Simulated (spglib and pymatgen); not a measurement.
Space group P-62m (No. 189); a = b = 7.4994 Å, c = 4.0681 Å, α = β = 90.00°, γ = 120.00°

```csv
atom,site,symmetry,x,y,z
Yb,3f,m2m,0.0000,0.5937,0.0000
Sn,3g,m2m,0.7398,0.7398,0.5000
Pt,2d,-6..,0.3333,0.6667,0.5000
Pt,1a,-62m,0.0000,0.0000,0.0000
```

Question: List all atoms of the conventional cell.

Answer: 9 atoms, in fractional coordinates:

| atom | x | y | z |
|---|---|---|---|
| Yb | 0.0000 | 0.5937 | 0.0000 |
| Yb | 0.4063 | 0.4063 | 0.0000 |
| Yb | 0.5937 | 0.0000 | 0.0000 |
| Sn | 0.0000 | 0.2602 | 0.5000 |
| Sn | 0.2602 | 0.0000 | 0.5000 |
| Sn | 0.7398 | 0.7398 | 0.5000 |
| Pt | 0.3333 | 0.6667 | 0.5000 |
| Pt | 0.6667 | 0.3333 | 0.5000 |
| Pt | 0.0000 | 0.0000 | 0.0000 |

Structure: Materials Project mp-22779, relaxed with DFT. Worked out with spglib and pymatgen to 0.01 Å.
